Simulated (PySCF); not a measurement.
Gas-phase reaction: borazine + BH3 = 4 B + 3 NH3

Energies from PySCF, thermal terms from the rigid-rotor harmonic-oscillator model, ideal gas at 1 bar. † marks an energy on the PBE0/def2-TZVP geometry and frequencies; other levels use their own. MP2 and CCSD(T) freeze the core. 6-31G* has spherical d functions here. Open shells (unrestricted): B (multiplicity 2, electronic degeneracy 6); the rest are closed-shell singlets. Spin-orbit splitting is ignored; it lowers the true energy and changes the entropy of B. B3LYP is the form with VWN-RPA correlation. MP2 isn't extrapolated to the basis-set limit; its ΔH°(298 K) is 2688.3 kJ in def2-SVP and 2606.4 kJ in def2-TZVPP. CCSD(T) isn't extrapolated to the basis-set limit. The harmonic model lacks anharmonicity and excited electronic states, which grow with temperature; levels with a mode under 35 cm⁻¹ are left out.

```
level               ΔE electronic, kJ  ΔH°(298 K), kJ  ΔS°(298 K), J/K  ΔG°(1600 K), kJ
------------------  -----------------  --------------  ---------------  ---------------
B3LYP/6-31G*                     2686            2671              716             1516
CCSD(T)/def2-SVP†                2575            2560              716             1404
HF/6-31G*                        2361            2348              717             1186
M06-2X/def2-TZVP†                2661            2647              716             1491
MP2/def2-SVP†                    2702            2688              716             1532
r2SCAN/def2-TZVP†                2658            2644              716             1487
LDA/def2-TZVP†                   2947            2933              716             1777
ωB97M-V/def2-TZVP†               2628            2614              716             1458
```
ΔH° is lowest at HF/6-31G* and highest at LDA/def2-TZVP†. No reference value is set beside these.
